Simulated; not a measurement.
A user runs the unnamed code on a (001) slab of Tc (parent structure as set up here; 4 atoms in the cell) and asks whether the run is sound. The aim is a self-consistent single point with DFT, PBEsol, plane waves, default PAW files made with PBE.

Cell that was meant: a = 2.7373 Å, b = 2.7373 Å, c = 22.6054 Å, α = 90.00°, β = 90.00°, γ = 120.00°.

Part of the input:

Input for the unnamed code:
```yaml
    - { symbol: Tc, position_ang: [-0.000001, 1.580381, 8.000006] }
    - { symbol: Tc, position_ang: [1.368651, 0.790189, 12.403606] }
basis:
  ecutwfc: 30
kpoints:
  mp_grid: { grid: [11, 11, 1] }
hamiltonian:
```

The program printed (abridged):

```
   [... lines left out ...]
k-points: 16 of 121 (time reversal used)
PAW frozen core: Tc, regenerated for the run's functional, and the local potential with it
Initial density: superposition of atomic densities (neutral atoms: chi_scale 0, normalization atom)
Initial wavefunctions: pseudopotential atomic-orbital guess
Eigensolver: davidson
Functional: x = pbesol(κ = 0.804, μ = 0.12345679012345678), c = pbesol(β = 0.046)
SCF iter   1: F=—  HF=-19937.711596 eV  |F-HF|=—  |Δ(HF+E_count)|=         —  Δρ=1.01e0  dr2=9.98e3  ethr=3.10e-3  ⟨swp⟩=1.0  Hψ=881  notcnv=0
all-band conjugate gradients solve this SCF's bands
preconditioner: auto → LDOS
SCF iter   2: F=—  HF=-17466.209264 eV  |F-HF|=—  |Δ(HF+E_count)|=    2.47e3  S|Δr|=    0.00e0  Δρ=2.31e-1  dr2=4.76e3  ethr=3.10e-3  ⟨swp⟩=4.1  Hψ=2129  notcnv=0  defer=9
   [... lines left out ...]
the search or the solves at the SCF's close seem to have found levels that the self-consistency loop had missed (the run counts 1) …
the last iteration of the SCF fills more bands at one k-point than at another …
SCF 1 converged in 12 iterations: F = -14021.202994 eV  dr2 = 1.85e-8
Stability not checked (fill_not_monotonic)
Free energy (F): -14021.202994 eV
Internal energy: -14021.205387 eV  (E = F + TS)
E sigma→0 (E₀):  -14021.203592 eV
Entropy (-TS):   0.002393 eV (0.598 meV/atom)
Fermi energy:    229.212739 eV
--- Forces (eV/Å), atoms counted from 1 ---
  atom   1  Tc    -0.00000000    -0.00000000  2726.15165433
  atom   2  Tc     0.00000000     0.00000000  -915.94874485
  atom   3  Tc     0.00000000     0.00000000 -2725.91405068
  atom   4  Tc    -0.00000000     0.00000000   915.71104329
--- Stress (GPa, compression-positive) ---
     3928.954126       0.000000       0.000000
        0.000000    3928.954126      -0.000000
        0.000000      -0.000000   -7449.856315
  P = ⅓ Tr σ = 136.0173 GPa (1360.173 kbar)
  The stress holds no Pulay correction (an occupied level lies too near the plane-wave cutoff): it is that at fixed plane waves, as pw.x and ABINIT print it
```

**Question.** Is anything amiss in this input, and did it matter?

**Answer.** The run is not sound. The fault is this: a cutoff meant in Ry typed as a bare number, read as eV. A bare number is read in the key's own unit, and eV, Ry (13.6 eV) and Ha (27.2 eV) lie far apart, so the setting ends up far from the one that was meant. To fix it, convert the value to the unit that the key expects. The run converged in 12 iterations without an error; against the sound input the free energy goes up by 1830 eV/atom and the largest force goes from 1.766 to 2726 eV/Å.

The sound input it was made from differs as follows (other fixes are possible):
```diff
-  ecutwfc: 30
+  ecutwfc: 36.7 Ry
```

With that input, the run converged in 9 iterations: free energy E − TS (on the zero of these files) -21348.3063 eV; Fermi level (on the code's own zero) 5.77 eV; pressure averaged over the cell with its vacuum -6.69 GPa; largest force (vector length) 1.766 eV/Å (DFT, PBEsol, plane waves, default PAW files made with PBE).

On the sound input: the starting cell was generated: these elements placed on a structure prototype, without a prior relaxation; it need not be a known phase or ordering of this composition. The slab is cut from that crystal, and its faces are unrelaxed. Spin polarisation is off. The two faces of this cut differ, and no dipole correction was used. Forces in this geometry exceed 1 eV/Å. The cutoff lies below the one recommended for these files.
